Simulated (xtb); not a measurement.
Method: GFN2-xTB in xtb.

```
xtb start.xyz --ohess tight --gfn 2 --chrg 0 --uhf 0 --iterations 400

# start.xyz
9

O     -0.740046     1.505212     0.625323
C     -0.961467     0.307184     0.756919
C     -0.195343    -0.729554     0.127242
C      0.850000    -0.401692    -0.673749
O      1.230112     0.826741    -0.927884
H     -1.795169    -0.030828     1.393855
H     -0.457311    -1.758334     0.296311
H      1.452894    -1.157147    -1.167392
H      0.616330     1.438419    -0.430624
```

Output:

```
[...]
        18                          0.0993770               2.7042
        19                          0.1413576               3.8465
       ...                                ...                  ...
        24                          0.6085899              16.5606
      -------------------------------------------------------------
                  HL-Gap            0.1125881 Eh            3.0637 eV
             Fermi-level           -0.3502374 Eh           -9.5304 eV


         :::::::::::::::::::::::::::::::::::::::::::::::::::::
         ::                     SUMMARY                     ::
         :::::::::::::::::::::::::::::::::::::::::::::::::::::
         :: total energy             -16.552266767869 Eh    ::
         :: gradient norm              0.000406613904 Eh/a0 ::
         :: HOMO-LUMO gap              3.063677465722 eV    ::
         ::.................................................::
         :: SCC energy               -16.730350095116 Eh    ::
         :: -> isotropic ES            0.040289107882 Eh    ::
         :: -> anisotropic ES         -0.000660672776 Eh    ::
         :: -> anisotropic XC          0.002649494979 Eh    ::
         :: -> dispersion             -0.004284450194 Eh    ::
         :: repulsion energy           0.178083327247 Eh    ::
         :: add. restraining           0.000000000000 Eh    ::
         :: total charge              -0.000000000000 e     ::
         :::::::::::::::::::::::::::::::::::::::::::::::::::::

           -------------------------------------------------
          |                Numerical Hessian                |
           -------------------------------------------------
step length          :   0.00500
SCC accuracy         :   0.30000
Hessian scale factor :   1.00000
frozen atoms in %    :   0.00000    0
RMS gradient         :   0.00041
estimated CPU  time      0.00 min
estimated wall time      0.00 min

writing file <hessian>.

 projected vibrational frequencies (cm⁻¹)
eigval :       -0.00    -0.00    -0.00    -0.00     0.00     0.00
eigval :      251.86   283.82   370.62   488.58   782.09   829.55
eigval :      833.80   909.37   970.50  1033.27  1120.55  1197.52
eigval :     1290.12  1359.11  1396.27  1566.19  1685.10  2824.41
eigval :     2865.27  3034.91  3141.33
           -------------------------------------------------
          |                Property Printout                |
           -------------------------------------------------

    * Orbital Energies and Occupations

         #    Occupation            Energy/Eh            Energy/eV
      -------------------------------------------------------------
         1        2.0000           -0.7382647             -20.0892
         2        2.0000           -0.7171256             -19.5140
         3        2.0000           -0.6654038             -18.1066
         4        2.0000           -0.6439186             -17.5219
         5        2.0000           -0.6198550             -16.8671
         6        2.0000           -0.5773236             -15.7098
         7        2.0000           -0.5549648             -15.1014
         8        2.0000           -0.5546093             -15.0917
         9        2.0000           -0.5413069             -14.7297
        10        2.0000           -0.5302755             -14.4295
        11        2.0000           -0.5080537             -13.8248
        12        2.0000           -0.4852535             -13.2044
        13        2.0000           -0.4176973             -11.3661
        14        2.0000           -0.4065314             -11.0623 (HOMO)
        15                         -0.2939433              -7.9986 (LUMO)
        16                         -0.1790273              -4.8716
        17                          0.0915328               2.4907
        18                          0.0993770               2.7042
        19                          0.1413576               3.8465
        20                          0.1932432               5.2584
        21                          0.2272298               6.1832
        22                          0.4416698              12.0184
        23                          0.4609223              12.5423
        24                          0.6085899              16.5606
      -------------------------------------------------------------
                  HL-Gap            0.1125881 Eh            3.0637 eV
             Fermi-level           -0.3502374 Eh           -9.5304 eV

     #   Z          covCN         q      C6AA      α(0)
     1   8 O        0.857    -0.395    21.583     6.229
     2   6 C        2.772     0.205    23.651     7.965
     3   6 C        2.889    -0.120    31.038     9.134
     4   6 C        2.774     0.144    24.853     8.165
     5   8 O        1.655    -0.332    19.576     5.973
     6   1 H        0.923     0.019     2.755     2.596
     7   1 H        0.926     0.051     2.305     2.374
     8   1 H        0.925     0.063     2.160     2.299
     9   1 H        0.800     0.365     0.555     1.171

 Mol. C6AA /au·bohr⁶  :        886.836597
 Mol. C8AA /au·bohr⁸  :      20151.970071
 Mol. α(0) /au        :         45.904510

Wiberg/Mayer (AO) data.
largest (>0.10) Wiberg bond orders for each atom

 ---------------------------------------------------------------------------
     #   Z sym  total        # sym  WBO       # sym  WBO       # sym  WBO
 ---------------------------------------------------------------------------
     1   8 O    2.077 --     2 C    1.731
     2   6 C    3.936 --     1 O    1.731     3 C    1.185     6 H    0.941
     3   6 C    3.973 --     4 C    1.606     2 C    1.185     7 H    0.971
                             5 O    0.126
     4   6 C    3.941 --     3 C    1.606     5 O    1.257     8 H    0.956
     5   8 O    2.276 --     4 C    1.257     9 H    0.776     3 C    0.126
     6   1 H    1.000 --     2 C    0.941
     7   1 H    0.997 --     3 C    0.971
     8   1 H    0.996 --     4 C    0.956
     9   1 H    0.867 --     5 O    0.776
 ---------------------------------------------------------------------------

Topologies differ in total number of bonds
Writing topology from bond orders to xtbtopo.mol

molecular dipole:
                 x           y           z       tot (Debye)
 q only:        0.176      -0.786      -0.163
   full:        0.008      -0.993      -0.040       2.526
molecular quadrupole (traceless):
                xx          xy          yy          xz          yz          zz
 q only:        0.065       1.259      -0.248       0.404      -1.004       0.183
  q+dip:        0.729       0.779      -1.132      -0.531      -0.644       0.403
   full:        0.534       0.830      -1.418       0.807      -0.744       0.885

           -------------------------------------------------
          |                Geometry Summary                 |
           -------------------------------------------------

      molecular mass/u    :       72.0627805
   center of mass at/Å    :        0.0551071       0.3593031      -0.0308172
  moments of inertia/u·Å² :        0.5052583E+02   0.9843220E+02   0.1489580E+03
rotational constants/cm⁻¹ :        0.3336438E+00   0.1712614E+00   0.1131703E+00

 * 7 selected distances

     #   Z          #   Z                                           value/Å
     1   8 O        2   6 C                                       1.2254045
     3   6 C        4   6 C                                       1.3571376 (max)
     4   6 C        5   8 O                                       1.3107699
     2   6 C        6   1 H                                       1.1022699
Molecule has the following symmetry elements: (sigma)
It seems to be the Cs point group
     3   6 C        7   1 H                                       1.0749884
     4   6 C        8   1 H                                       1.0853004
     5   8 O        9   1 H                                       0.9990726 (min)

 * 4 distinct bonds (by element types)

   Z      Z             #   av. dist./Å        max./Å        min./Å
   1 H    6 C           3     1.0875196     1.1022699     1.0749884
   6 C    6 C           1     1.3571376     1.3571376     1.3571376
   1 H    8 O           1     0.9990726     0.9990726     0.9990726
   6 C    8 O           2     1.2680872     1.3107699     1.2254045

           -------------------------------------------------
          |               Frequency Printout                |
           -------------------------------------------------
 projected vibrational frequencies (cm⁻¹)
eigval :       -0.00    -0.00    -0.00    -0.00     0.00     0.00
eigval :      251.86   283.82   370.62   488.58   782.09   829.55
eigval :      833.80   909.37   970.50  1033.27  1120.55  1197.52
eigval :     1290.12  1359.11  1396.27  1566.19  1685.10  2824.41
eigval :     2865.27  3034.91  3141.33
 reduced masses (amu)
   1: 14.04   2: 13.20   3: 12.28   4: 13.20   5: 13.75   6: 10.87   7: 10.36   8: 14.41
   9:  7.74  10: 12.87  11:  3.95  12:  3.50  13: 10.73  14:  4.14  15:  4.10  16:  9.81
  17:  4.73  18:  3.86  19:  5.57  20:  4.20  21:  7.77  22: 11.07  23: 12.69  24:  1.74
  25:  1.92  26:  1.82  27:  1.86
 IR intensities (km·mol⁻¹)
   1:  1.82   2:  0.36   3:  1.18   4:  0.00   5:  2.11   6:  1.29   7:  6.64   8:  9.77
   9:  3.63  10: 15.22  11:  0.08  12:187.38  13: 19.98  14: 20.30  15: 40.94  16: 64.37
  17: 16.71  18:149.61  19: 14.50  20: 58.74  21: 29.70  22:520.14  23:279.82  24:164.86
  25:164.98  26:  8.56  27: 10.71
 Raman intensities (Ä⁴*amu⁻¹)
   1:  0.00   2:  0.00   3:  0.00   4:  0.00   5:  0.00   6:  0.00   7:  0.00   8:  0.00
   9:  0.00  10:  0.00  11:  0.00  12:  0.00  13:  0.00  14:  0.00  15:  0.00  16:  0.00
  17:  0.00  18:  0.00  19:  0.00  20:  0.00  21:  0.00  22:  0.00  23:  0.00  24:  0.00
  25:  0.00  26:  0.00  27:  0.00
 output can be read by thermo (or use thermo option).
 writing <g98.out> molden fake output.
 recommended (thermochemical) frequency scaling factor: 1.0
           -------------------------------------------------
          |             Thermodynamic Functions             |
           -------------------------------------------------

cs  symmetry found (for desy threshold:  0.10E+00) used in thermo

          ...................................................
          :                      SETUP                      :
          :.................................................:
          :  # frequencies                          21      :
          :  # imaginary freq.                       0      :
          :  linear?                             false      :
          :  only rotor calc.                    false      :
          :  symmetry                               cs      :
          :  rotational number                       1      :
          :  scaling factor                  1.0000000      :
          :  rotor cutoff                   50.0000000 cm⁻¹ :
          :  imag. cutoff                  -20.0000000 cm⁻¹ :
          :.................................................:

    mode    ω/cm⁻¹     T·S(HO)/kcal·mol⁻¹    T·S(FR)/kcal·mol⁻¹   T·S(vib)
   ------------------------------------------------------------------------
       1    251.86    -0.51207 ( 99.84%)    -0.57737 (  0.16%)    -0.51217
       2    283.82    -0.45037 ( 99.90%)    -0.54200 (  0.10%)    -0.45046
   ------------------------------------------------------------------------

   temp. (K)  partition function   enthalpy   heat capacity  entropy
                                   cal/mol     cal/K/mol   cal/K/mol   J/K/mol
 298.15  VIB   2.80                 1204.420     10.340      6.085
         ROT  0.658E+05              888.752      2.981     25.027
         INT  0.184E+06             2093.172     13.321     31.112
         TR   0.592E+27             1481.254      4.968     38.724
         TOT                        3574.4262    18.2894    69.8358   292.1928

       T/K    H(0)-H(T)+PV         H(T)/Eh          T*S/Eh         G(T)/Eh
   ------------------------------------------------------------------------
    298.15    0.569621E-02    0.700186E-01    0.331812E-01    0.368373E-01
   ------------------------------------------------------------------------

         :::::::::::::::::::::::::::::::::::::::::::::::::::::
         ::                  THERMODYNAMIC                  ::
         :::::::::::::::::::::::::::::::::::::::::::::::::::::
         :: total free energy         -16.515429434566 Eh   ::
         ::.................................................::
         :: total energy              -16.552266767869 Eh   ::
         :: zero point energy           0.064322342775 Eh   ::
         :: G(RRHO) w/o ZPVE           -0.027485009472 Eh   ::
         :: G(RRHO) contrib.            0.036837333303 Eh   ::
         :::::::::::::::::::::::::::::::::::::::::::::::::::::

optimized geometry written to: xtbopt.xyz

           -------------------------------------------------
          | TOTAL ENERGY              -16.552266767869 Eh   |
          | TOTAL ENTHALPY            -16.482248214313 Eh   |
          | TOTAL FREE ENERGY         -16.515429434566 Eh   |
          | GRADIENT NORM               0.000406633817 Eh/α |
          | HOMO-LUMO GAP               3.063677181753 eV   |
           -------------------------------------------------

------------------------------------------------------------------------
```

Cost: roughly 0.22 core-seconds.
